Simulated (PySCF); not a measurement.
Gas-phase reaction: C4H10 (isobutane) + 3 H2 ⇌ 4 CH4

Energies from PySCF, thermal terms from the rigid-rotor harmonic-oscillator model, ideal gas at 1 bar. The comparison is the NASA 1993 polynomial table, which mixes measured and estimated data. † marks an energy on the PBE0/def2-TZVP geometry and frequencies. All species are closed-shell singlets. B3LYP is the form with VWN-RPA correlation.

Levels: a) PBE/def2-TZVP†; b) HF/def2-TZVP†; c) B3LYP/def2-TZVP†.

### Question
Order the levels by the distance of their ΔH°(298 K) from the table for this reaction, closest first.

### Answer
a (-9 kJ), c (-31 kJ), b (-52 kJ)

The table gives -163 kJ. The order holds for this reaction alone, and for the 1993 entries, some of which have been revised since.
